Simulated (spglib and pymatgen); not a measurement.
Space group Fm-3m (No. 225); a = b = c = 7.9900 Å, α = β = γ = 90.00°

```json
[
 {"atom": "Sb", "site": "4a", "symmetry": "m-3m", "x": "0.0000", "y": "0.0000", "z": "0.0000"},
 {"atom": "Pt", "site": "4b", "symmetry": "m-3m", "x": "0.5000", "y": "0.5000", "z": "0.5000"},
 {"atom": "Pt", "site": "24d", "symmetry": "m.mm", "x": "0.0000", "y": "0.2500", "z": "0.2500"}
]
```

**Question.** List the spots of the zero-order Laue zone for the beam along [010].

**Answer.** one of each Friedel pair, out to 0.71 1/Å (kinematic intensities, thin crystal, no double diffraction; above 0.5 % of the strongest):

```csv
hkl,g (1/Å),d (Å),I (%)
400,0.501,1.997,100
004,0.501,1.997,100
404,0.708,1.412,54
4 0 -4,0.708,1.412,54
```

Coordinates from mp-1030 of the Materials Project (computed, not measured). (spglib and pymatgen; tolerance 0.01 Å.)
